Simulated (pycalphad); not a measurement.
Computed with pycalphad from the COST 507 light-alloy database (1999), at 1 atm. These are 1990s assessments: newer ones move some temperatures and phases. Not assessed as a whole: an extrapolation from subsystems, which can miss ternary compounds. Phase fractions are per mole of atoms. Diffusion is slow at the low end, where real alloys seldom reach equilibrium.

Give the equilibrium state of Al-2.13Fe-2.87Mg-1.59Mn (at.%) at 900 K.

FCC_A1, fraction 0.494, with 0.01 Fe, 2.2 Mg, 0.13 Mn at.%; LIQUID, fraction 0.273, with 0.22 Fe, 6.6 Mg, 0.12 Mn at.%; AL6MN, fraction 0.211, with 7.5 Fe, no Mg, 6.8 Mn at.%; AL13FE4, fraction 0.023, with 21.0 Fe, no Mg, 2.7 Mn at.%.

Give the equilibrium state of Al-2.13Fe-2.87Mg-1.59Mn (at.%) at 475 K.

FCC_A1, fraction 0.739, with <0.01 Fe, 3.8 Mg, <0.01 Mn at.%; AL6MN, fraction 0.260, with 8.2 Fe, no Mg, 6.1 Mn at.%; ALMG_BETA, fraction 0.001, with no Fe, 38.9 Mg, no Mn at.%.

Database names, with the compositions (at.%) that they take in these runs: AL13FE4: Al 76 Fe 19-21 Mn 2-5; AL6MN: Al 86 Mn 6-9 Fe 6-8; ALMG_BETA: Al 61 Mg 39. FCC_A1 is fcc. An entry "none" or "no" means that the model of the phase leaves that element out.
